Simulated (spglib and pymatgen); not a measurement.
NbAlBr$_{8}$ in Cmcm

Space group Cmcm (No. 63); a = 8.6210 Å, b = 18.2501 Å, c = 8.7808 Å, α = 90.00°, β = 90.00°, γ = 90.00°

```tsv
atom	site	symmetry	x	y	z
Al	4c	m2m	0.0000	0.1855	0.2500
Nb	4c	m2m	0.0000	0.3905	0.2500
Br	8g	..m	0.2089	0.2697	0.2500
Br	8f	m..	0.0000	0.6313	0.0285
Br	8g	..m	0.2164	0.4737	0.2500
Br	8f	m..	0.0000	0.1179	0.0339
```

Task: List all atoms of the conventional cell.

Result: 40 atoms, in fractional coordinates:

```
atom       x       y       z
----  ------  ------  ------
Al    0.0000  0.1855  0.2500
Al    0.0000  0.8145  0.7500
Al    0.5000  0.3145  0.7500
Al    0.5000  0.6855  0.2500
Nb    0.0000  0.3905  0.2500
Nb    0.0000  0.6095  0.7500
Nb    0.5000  0.1095  0.7500
Nb    0.5000  0.8905  0.2500
Br    0.2089  0.2697  0.2500
Br    0.2089  0.7303  0.7500
Br    0.2911  0.2303  0.7500
Br    0.2911  0.7697  0.2500
Br    0.7089  0.2303  0.7500
Br    0.7089  0.7697  0.2500
Br    0.7911  0.2697  0.2500
Br    0.7911  0.7303  0.7500
Br    0.0000  0.3687  0.5285
Br    0.0000  0.3687  0.9715
Br    0.0000  0.6313  0.0285
Br    0.0000  0.6313  0.4715
Br    0.5000  0.1313  0.0285
Br    0.5000  0.1313  0.4715
Br    0.5000  0.8687  0.5285
Br    0.5000  0.8687  0.9715
Br    0.2164  0.4737  0.2500
Br    0.2164  0.5263  0.7500
Br    0.2836  0.0263  0.7500
Br    0.2836  0.9737  0.2500
Br    0.7164  0.0263  0.7500
Br    0.7164  0.9737  0.2500
Br    0.7836  0.4737  0.2500
Br    0.7836  0.5263  0.7500
Br    0.0000  0.1179  0.0339
Br    0.0000  0.1179  0.4661
Br    0.0000  0.8821  0.5339
Br    0.0000  0.8821  0.9661
Br    0.5000  0.3821  0.5339
Br    0.5000  0.3821  0.9661
Br    0.5000  0.6179  0.0339
Br    0.5000  0.6179  0.4661
```

Coordinates from mp-1105368 of the Materials Project (computed, not measured). By spglib and pymatgen, symprec 0.01 Å.
